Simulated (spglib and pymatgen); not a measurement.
Film: VSi2, P6₂22 (No. 180), a = b = 4.5348 Å, c = 6.3189 Å, α = β = 90.00°, γ = 120.00°.

Substrate: CaF2, Fm-3m (No. 225), a = b = c = 5.5160 Å, α = β = γ = 90.00°; face (111).

Task: Find a small coincidence cell for low-index faces of VSi2 on CaF2 (111), and its misfit.

Result: Several could match; the one computed here: lattice matching after Zur and McGill, cells up to 250 Å², about 3 % in length and 1 % in angle, strain as put on the film; geometry alone, chemistry at the interface ignored.

| film face | film meshes | substrate meshes | area (Å²) | side 1 (Å) | side 2 (Å) | angle (°) | strain 1 (%) | strain 2 (%) |
|---|---|---|---|---|---|---|---|---|
| (001) | 3 | 4 | 52.7 | 7.80 | 7.80 | 60.0 | -0.7 | -0.7 |
| (100) | 8 | 18 | 237.2 | 7.80 | 30.46 | 86.3 | +0.3 | +3.1 |
| (110) | none | – | – | – | – | – | – | – |
| (101) | none | – | – | – | – | – | – | – |

CaF2: The structure is the DFT-relaxed one (GGA, GGA+U or r2SCAN) of Materials Project entry mp-2741.

The structure is the DFT-relaxed one (GGA, GGA+U or r2SCAN) of Materials Project entry mp-10711. Worked out with spglib and pymatgen to 0.01 Å.
